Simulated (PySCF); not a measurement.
Gas-phase reaction: 2 GeHF3 + Ge2H6 ⇌ 3 GeH2F2 + GeH2

Computed with PySCF and rigid-rotor harmonic-oscillator thermochemistry at 1 bar. † marks an energy on the PBE0/def2-TZVP geometry and frequencies; other levels use their own. CCSD(T) freezes the core. 6-31G* has spherical d functions here. All species are closed-shell singlets. Ge: all electrons, no relativistic terms. GeHF3, GeH2F2, GeH2: computed as isolated molecules; such fragments, hydroxides, amides, oligomers or adducts are transient or little studied in the gas. CCSD(T) isn't extrapolated to the basis-set limit; its ΔH°(298 K) is 201.2 kJ in def2-SVP and 216.9 kJ in def2-TZVPP. The harmonic model lacks anharmonicity and excited electronic states, which grow with temperature; levels with a mode under 35 cm⁻¹ are left out. Internal rotation in Ge2H6 is treated as a harmonic vibration of one conformer, which makes the entropy rough.

ΔH° and ΔS° at 298 K: CCSD(T)/def2-SVP† 201 kJ, 163 J/K; HF/6-31G* 178 kJ, 166 J/K; PBE/def2-SVP 206 kJ, 161 J/K; PBE/def2-TZVP† 201 kJ, 163 J/K; PBE0/def2-TZVP 212 kJ, 163 J/K.

Question: With the heat capacities included, give log10 K (1 bar) at 600, 800, 1200, 1400, 1600 K from CCSD(T)/def2-SVP†, HF/6-31G*, PBE/def2-SVP, PBE/def2-TZVP†, PBE0/def2-TZVP.

Answer: 
```json
[
 {"T (K)": "600", "CCSD(T)/def2-SVP†": "-9.1", "HF/6-31G*": "-6.9", "PBE/def2-SVP": "-9.7", "PBE/def2-TZVP†": "-9.2", "PBE0/def2-TZVP": "-10.1"},
 {"T (K)": "800", "CCSD(T)/def2-SVP†": "-4.9", "HF/6-31G*": "-3.2", "PBE/def2-SVP": "-5.3", "PBE/def2-TZVP†": "-4.9", "PBE0/def2-TZVP": "-5.6"},
 {"T (K)": "1200", "CCSD(T)/def2-SVP†": "-0.7", "HF/6-31G*": "0.5", "PBE/def2-SVP": "-1.1", "PBE/def2-TZVP†": "-0.7", "PBE0/def2-TZVP": "-1.2"},
 {"T (K)": "1400", "CCSD(T)/def2-SVP†": "0.5", "HF/6-31G*": "1.5", "PBE/def2-SVP": "0.1", "PBE/def2-TZVP†": "0.5", "PBE0/def2-TZVP": "0.1"},
 {"T (K)": "1600", "CCSD(T)/def2-SVP†": "1.3", "HF/6-31G*": "2.2", "PBE/def2-SVP": "1.0", "PBE/def2-TZVP†": "1.3", "PBE0/def2-TZVP": "1.0"}
]
```
